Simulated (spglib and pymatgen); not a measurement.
A powder of ScB12 is cubic.

Simulated powder pattern, Ag Kα, λ = 0.560885 Å (kinematic, ideal powder, no thermal factors, no anomalous dispersion; the 18 strongest lines at most, above 1 %, up to 2θ = 30°):

```csv
2θ (°),I/Imax (%)
7.52,13
8.69,39
12.30,6.6
14.43,100
15.08,32
17.43,7.3
19.01,18
19.50,4.9
21.39,28
22.70,5.5
24.74,1.2
25.90,30
26.27,27
27.72,4.8
28.76,5.5
```

Problem. Assign Miller indices and find the cell.

Solution. With 1/d² = (h² + k² + l²)/a², the values of sin²θ stand in the ratios 3 : 4 : 8 : 11 : 12 : 16 : 19 : 20 : 24 : 27 : 32 : 35 : 36 : 40 : 43. Centring F, a = b = c = 7.4041 Å, α = β = γ = 90.00°. Lines: 7.52° (111), 8.69° (200), 12.30° (220), 14.43° (311), 15.08° (222), 17.43° (400), 19.01° (331), 19.50° (420), 21.39° (422), 22.70° (333)+(511), 24.74° (440), 25.90° (531), 26.27° (600)+(442), 27.72° (620), 28.76° (533). The structure behind the pattern has space group Fm-3m (No. 225); the lines alone need not fix it.

The structure is the DFT-relaxed one (GGA, GGA+U or r2SCAN) of Materials Project entry mp-8772. By spglib and pymatgen, symprec 0.01 Å.
